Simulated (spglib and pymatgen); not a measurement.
# NiMoP in P-62m

Space group P-62m (No. 189); a = b = 5.8102 Å, c = 3.7348 Å, α = β = 90.00°, γ = 120.00°

```
atom  site  symmetry       x       y       z
----  ----  --------  ------  ------  ------
Ni      3f       m2m  0.0000  0.2508  0.0000
Mo      3g       m2m  0.4138  0.4138  0.5000
P       1b      -62m  0.0000  0.0000  0.5000
P       2c      -6..  0.3333  0.6667  0.0000
```

In a 2×2×2 supercell of the conventional cell, repeated periodically, the P atom at (0.0000, 0.0000, 0.5000) of the first cell is replaced by Sc; no atom relaxes.

Question: Which space group has the crystal after this change?

Answer: Hexagonal, point group -6m2 (order 12, from 12), Pearson symbol hP72. (No energy is implied.) Sites in one of the equivalent settings:

Space group P-62m (No. 189); a = 11.620 Å, b = 11.620 Å, c = 7.470 Å, α = 90.00°, β = 90.00°, γ = 120.00°

```
atom  site  symmetry       x       y       z
----  ----  --------  ------  ------  ------
Ni      6i       ..m  0.3746  0.3746  0.2500
Ni     12l         1  0.1254  0.5000  0.2500
Ni      6i       ..m  0.8746  0.8746  0.2500
Mo      3f       m2m  0.0000  0.2931  0.0000
Mo      3g       m2m  0.7069  0.7069  0.5000
Mo      3f       m2m  0.2069  0.2069  0.0000
Mo      3g       m2m  0.2069  0.2069  0.5000
Mo      6j       m..  0.2931  0.5000  0.0000
Mo      6k       m..  0.2931  0.5000  0.5000
Sc      1a      -62m  0.0000  0.0000  0.0000
P       1b      -62m  0.0000  0.0000  0.5000
P       3f       m2m  0.0000  0.5000  0.0000
P       3g       m2m  0.5000  0.5000  0.5000
P      12l         1  0.1667  0.3333  0.2500
P       4h       3..  0.3333  0.6667  0.2500
```

Coordinates from mp-7632 of the Materials Project (computed, not measured). Worked out with spglib and pymatgen to 0.01 Å.
